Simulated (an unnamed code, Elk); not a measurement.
# CuGe: X-ray structure factors from the self-consistent density, part 2 of 2

The structure of CuGe used here is made up (a known structure type with other elements) and was relaxed beforehand with PBEsol. The aim is the Fourier transform of its all-electron density, F(hkl), set beside the sum over free spherical atoms that refinements use.

Elk 11.2.3 (patched build); all-electron DFT.

So far: Starting point; Ground state and structure factors; The highest occupied states alone.

The structure was built from a prototype and need not be the compound's stable phase.

## Step 4: Another functional

Level of this step: DFT, LDA (Perdew-Wang), all-electron APW+lo, Dirac cores, scalar-relativistic bands, static density, no spin (Elk).

The difference from free atoms is small, so it is set against the change that LDA (Perdew-Wang) makes.

elk.in

```
tasks
  0
  195

xctype
  3

spinpol
  .false.

rgkmax
  7.0

gmaxvr
  14.0

lmaxo
  7

lmaxapw
  8

swidth
  0.002

tshift
  .false.

ramdisk
  .false.

hmaxvr
  5.5

maxscl
  120

epspot
  1e-06

sppath
  './'

avec
  5.77712809255 0.00000000000 -0.58598461829
  0.00000000000 7.70552048713 0.00000000000
  -1.99032913770 0.00000000000 8.96960268216

atoms
  2
  'Ge.in'
  2
  0.6455151486 0.2500000000 0.2955074753   0.000000 0.000000 0.000000
  0.3544848514 0.7500000000 0.7044925247   0.000000 0.000000 0.000000
  'Cu.in'
  2
  0.0812287522 0.7500000000 0.1615068593   0.000000 0.000000 0.000000
  0.9187712478 0.2500000000 0.8384931407   0.000000 0.000000 0.000000

ngridk
  8 6 5
```

Started as:

```console
$ OMP_NUM_THREADS=4 elk
```

Numbers of over 12 decimals in the logs are rounded to 6 here.

The log of the run:

```text
┌─────────────────────────┐
│ Elk code version 11.2.3 │
└─────────────────────────┘

All units are atomic (Hartree, Bohr, etc.)

┌─────────────────────────────────────────────────┐
│ Ground-state run starting from atomic densities │
└─────────────────────────────────────────────────┘

Lattice vectors :
   5.777128093       0.000000000     -0.5859846183
   0.000000000       7.705520487       0.000000000
  -1.990329138       0.000000000       8.969602682

Reciprocal lattice vectors :
   1.112639328      -0.000000000      0.2468914791
[...]
species : 2 (Cu)
   atom 1                    :    28.19753171     (  0.2254172481E-03)
   atom 2                    :    28.19753171     (  0.2254172481E-03)
 total in muffin-tins        :    117.1533657
 total calculated charge     :    121.9983407
 total charge                :    122.0000000
 error                       :   0.1659300538E-02

┌──────────────────────────────┐
│ Self-consistent loop stopped │
└──────────────────────────────┘

Warning : core states of species 1 leak from the muffin-tin :   0.4694569095E-03

Warning : core states of species 2 leak from the muffin-tin :   0.2254172481E-03

Wrote STATE.OUT
[key lines of the parts left out:]
total energy                :     -7497.3036602500
```

Against the first run R = 0.06 %; the largest change is -0.064 at 2 2 -1.

## Step 5: Basis size

The basis and the expansions that go with it are enlarged, to see whether the differences are converged.

Edit elk.in of step 4 so:

```diff
@@ -5,3 +5,3 @@
 xctype
-  3
+  20
 
@@ -11,12 +11,12 @@
 rgkmax
-  7.0
+  8.5
 
 gmaxvr
-  14.0
+  18.0
 
 lmaxo
-  7
+  9
 
 lmaxapw
-  8
+  10
```

Started as:

```console
$ OMP_NUM_THREADS=4 elk
```

The log of the run:

```text
┌─────────────────────────┐
│ Elk code version 11.2.3 │
└─────────────────────────┘

All units are atomic (Hartree, Bohr, etc.)

┌─────────────────────────────────────────────────┐
│ Ground-state run starting from atomic densities │
└─────────────────────────────────────────────────┘

Lattice vectors :
   5.777128093       0.000000000     -0.5859846183
   0.000000000       7.705520487       0.000000000
  -1.990329138       0.000000000       8.969602682

Reciprocal lattice vectors :
   1.112639328      -0.000000000      0.2468914791
[...]
species : 2 (Cu)
   atom 1                    :    28.19086606     (  0.2180885757E-03)
   atom 2                    :    28.19086606     (  0.2180885757E-03)
 total in muffin-tins        :    117.1132973
 total calculated charge     :    121.9987763
 total charge                :    122.0000000
 error                       :   0.1223668475E-02

┌──────────────────────────────┐
│ Self-consistent loop stopped │
└──────────────────────────────┘

Warning : core states of species 1 leak from the muffin-tin :   0.4599896080E-03

Warning : core states of species 2 leak from the muffin-tin :   0.2180885757E-03

Wrote STATE.OUT
[key lines of the parts left out:]
total energy                :     -7508.2373834165
```

Against the first run R = 0.01 %; the largest change is -0.009 at 103.

## Step 6: A coarser k-mesh

About half the k-points along each axis test the sampling.

Edit elk.in of step 5 so:

```diff
@@ -11,12 +11,12 @@
 rgkmax
-  8.5
+  7.0
 
 gmaxvr
-  18.0
+  14.0
 
 lmaxo
-  9
+  7
 
 lmaxapw
-  10
+  8
 
@@ -60,2 +60,2 @@
 ngridk
-  8 6 5
+  4 3 2
```

Started as:

```console
$ OMP_NUM_THREADS=4 elk
```

The log of the run:

```text
┌─────────────────────────┐
│ Elk code version 11.2.3 │
└─────────────────────────┘

All units are atomic (Hartree, Bohr, etc.)

┌─────────────────────────────────────────────────┐
│ Ground-state run starting from atomic densities │
└─────────────────────────────────────────────────┘

Lattice vectors :
   5.777128093       0.000000000     -0.5859846183
   0.000000000       7.705520487       0.000000000
  -1.990329138       0.000000000       8.969602682

Reciprocal lattice vectors :
   1.112639328      -0.000000000      0.2468914791
[...]
species : 2 (Cu)
   atom 1                    :    28.18095435     (  0.2175209696E-03)
   atom 2                    :    28.18095435     (  0.2175209696E-03)
 total in muffin-tins        :    117.0711579
 total calculated charge     :    121.9984162
 total charge                :    122.0000000
 error                       :   0.1583761201E-02

┌──────────────────────────────┐
│ Self-consistent loop stopped │
└──────────────────────────────┘

Warning : core states of species 1 leak from the muffin-tin :   0.4598027163E-03

Warning : core states of species 2 leak from the muffin-tin :   0.2175209696E-03

Wrote STATE.OUT
[key lines of the parts left out:]
total energy                :     -7508.2177621120
```

Against the first run R = 0.02 %; the largest change is -0.060 at 020.

## Step 7: Settings against the effect

```
                              run  R against the first run (%)  R against neutral atoms, low angle (%)
                    PBE, rgkmax 7                         0.00                                    1.24
                LDA (Perdew-Wang)                         0.06                                    1.25
rgkmax 8.5 with larger expansions                         0.01                                    1.24
                     k-mesh 4×3×2                         0.02                                    1.25
```

## Step 8: What came out

- R against neutral atoms, sin θ/λ < 0.3 Å⁻¹: 1.24 %
- R against neutral atoms, 0.3 to 0.64 Å⁻¹: 0.30 %

**Reading.** Independent neutral atoms miss the calculated amplitudes by R = 1.24 % below 0.3 Å⁻¹ and 0.30 % from there to 0.64 Å⁻¹; by shells, 1.00 % below 0.15 Å⁻¹ (1 form), 1.25 % 0.15 to 0.3 (15 forms), 0.37 % 0.3 to 0.45 (36 forms), 0.26 % above 0.45 (94 forms). Bonding, aspherical density and the tables' own atoms all enter these figures, and the runs don't part them. The largest change of an amplitude is -0.95 electrons, at 020. The window's part falls from 29.8 electrons at the origin to at most 4.94 between 0.45 and 0.64 Å⁻¹, where compact states inside the window still scatter. Below 0.3 Å⁻¹ the changes that finished (LDA (Perdew-Wang), rgkmax 8.5 with larger expansions and k-mesh 4×3×2) move F by R = 0.03 % at most, against the 1.24 % that separates it from free atoms. These runs have no spin, though d or f shells may be open. Part of the difference isn't bonding: the tables are fits to free atoms and ions calculated by other methods than this functional. Thermal motion, anomalous dispersion and extinction are left out.

[Logs are printed without paths, hosts, clocks, repeated set-up lines and the standing remarks that a program may print on its own settings, such as how far it seeks lower states.]

[Hosts, paths, dates, database ids (printed as entryN), source tags and the programs' standing remarks are cut or masked in the printed files.]
